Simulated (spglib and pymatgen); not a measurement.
**CsYSeCl₂O₃ in P2₁/c**

Space group P2₁/c (No. 14); a = 6.7168 Å, b = 7.0825 Å, c = 18.1781 Å, α = 90.00°, β = 103.20°, γ = 90.00°

```json
[
 {"atom": "Cs", "site": "4e", "symmetry": "1", "x": "0.2437", "y": "0.7926", "z": "0.0549"},
 {"atom": "Y", "site": "4e", "symmetry": "1", "x": "0.1402", "y": "0.3258", "z": "0.2577"},
 {"atom": "Se", "site": "4e", "symmetry": "1", "x": "0.6384", "y": "0.3211", "z": "0.2073"},
 {"atom": "Cl", "site": "4e", "symmetry": "1", "x": "0.1262", "y": "0.3157", "z": "0.1103"},
 {"atom": "Cl", "site": "4e", "symmetry": "1", "x": "0.2320", "y": "0.3454", "z": "0.4084"},
 {"atom": "O", "site": "4e", "symmetry": "1", "x": "0.1773", "y": "0.6508", "z": "0.2561"},
 {"atom": "O", "site": "4e", "symmetry": "1", "x": "0.1826", "y": "0.0012", "z": "0.2652"},
 {"atom": "O", "site": "4e", "symmetry": "1", "x": "0.4933", "y": "0.3298", "z": "0.2725"}
]
```

### Question
List all atoms of the conventional cell.

### Answer
32 atoms, in fractional coordinates:

```json
[
 {"atom": "Cs", "x": "0.2437", "y": "0.7074", "z": "0.5549"},
 {"atom": "Cs", "x": "0.2437", "y": "0.7926", "z": "0.0549"},
 {"atom": "Cs", "x": "0.7563", "y": "0.2074", "z": "0.9451"},
 {"atom": "Cs", "x": "0.7563", "y": "0.2926", "z": "0.4451"},
 {"atom": "Y", "x": "0.1402", "y": "0.1742", "z": "0.7577"},
 {"atom": "Y", "x": "0.1402", "y": "0.3258", "z": "0.2577"},
 {"atom": "Y", "x": "0.8598", "y": "0.6742", "z": "0.7423"},
 {"atom": "Y", "x": "0.8598", "y": "0.8258", "z": "0.2423"},
 {"atom": "Se", "x": "0.3616", "y": "0.6789", "z": "0.7927"},
 {"atom": "Se", "x": "0.3616", "y": "0.8211", "z": "0.2927"},
 {"atom": "Se", "x": "0.6384", "y": "0.1789", "z": "0.7073"},
 {"atom": "Se", "x": "0.6384", "y": "0.3211", "z": "0.2073"},
 {"atom": "Cl", "x": "0.1262", "y": "0.1843", "z": "0.6103"},
 {"atom": "Cl", "x": "0.1262", "y": "0.3157", "z": "0.1103"},
 {"atom": "Cl", "x": "0.8738", "y": "0.6843", "z": "0.8897"},
 {"atom": "Cl", "x": "0.8738", "y": "0.8157", "z": "0.3897"},
 {"atom": "Cl", "x": "0.2320", "y": "0.1546", "z": "0.9084"},
 {"atom": "Cl", "x": "0.2320", "y": "0.3454", "z": "0.4084"},
 {"atom": "Cl", "x": "0.7680", "y": "0.6546", "z": "0.5916"},
 {"atom": "Cl", "x": "0.7680", "y": "0.8454", "z": "0.0916"},
 {"atom": "O", "x": "0.1773", "y": "0.6508", "z": "0.2561"},
 {"atom": "O", "x": "0.1773", "y": "0.8492", "z": "0.7561"},
 {"atom": "O", "x": "0.8227", "y": "0.1508", "z": "0.2439"},
 {"atom": "O", "x": "0.8227", "y": "0.3492", "z": "0.7439"},
 {"atom": "O", "x": "0.1826", "y": "0.0012", "z": "0.2652"},
 {"atom": "O", "x": "0.1826", "y": "0.4988", "z": "0.7652"},
 {"atom": "O", "x": "0.8174", "y": "0.5012", "z": "0.2348"},
 {"atom": "O", "x": "0.8174", "y": "0.9988", "z": "0.7348"},
 {"atom": "O", "x": "0.4933", "y": "0.1702", "z": "0.7725"},
 {"atom": "O", "x": "0.4933", "y": "0.3298", "z": "0.2725"},
 {"atom": "O", "x": "0.5067", "y": "0.6702", "z": "0.7275"},
 {"atom": "O", "x": "0.5067", "y": "0.8298", "z": "0.2275"}
]
```

Structure: Materials Project mp-555160, relaxed with DFT. (spglib and pymatgen; tolerance 0.01 Å.)
